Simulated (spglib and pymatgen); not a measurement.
BiBr$_{3}$ in P2₁/c

```cif
data_Bi4Br12
_chemical_formula_sum 'Bi4 Br12'
_space_group_name_H-M_alt 'P21/c'
_space_group_IT_number 14
_space_group_name_Hall '-P 2ybc'
_cell_length_a 7.29069
_cell_length_b 10.24433
_cell_length_c 8.26833
_cell_angle_alpha 90.000
_cell_angle_beta 108.221
_cell_angle_gamma 90.000
loop_
_atom_site_label
_atom_site_type_symbol
_atom_site_symmetry_multiplicity
_atom_site_Wyckoff_symbol
_atom_site_fract_x
_atom_site_fract_y
_atom_site_fract_z
_atom_site_occupancy
Bi1 Bi 4 e 0.02934 0.18414 0.16495 1
Br1 Br 4 e 0.31652 0.25083 0.46106 1
Br2 Br 4 e 0.21252 0.59198 0.16814 1
Br3 Br 4 e 0.20335 0.94065 0.18893 1
```

Task: Describe the stacking of atomic layers parallel to (010) and the surface mesh of an ideal cut.

Result: Surface mesh 7.291 Å × 8.268 Å, angle 108.2°, area 57.26 Å². The stacking repeats (up to a lateral shift) every 10.244 Å. Layers (atoms within 0.1 Å grouped), per mesh:

```
layer  height (Å)  atoms  gap to next (Å)
-----  ----------  -----  ---------------
1            0.00     Br             0.33
2            0.33     Br             0.94
3            1.28     Bi             0.67
4            1.95    Br2             0.67
5            2.63     Bi             0.94
6            3.57     Br             0.33
7            3.91     Br             1.22
8            5.12     Br             0.33
9            5.46     Br             0.94
10           6.40     Bi             0.67
11           7.08    Br2             0.67
12           7.75     Bi             0.94
13           8.69     Br             0.33
14           9.03     Br             1.22
```

Coordinates from mp-610430 of the Materials Project (computed, not measured). Worked out with spglib and pymatgen to 0.01 Å.
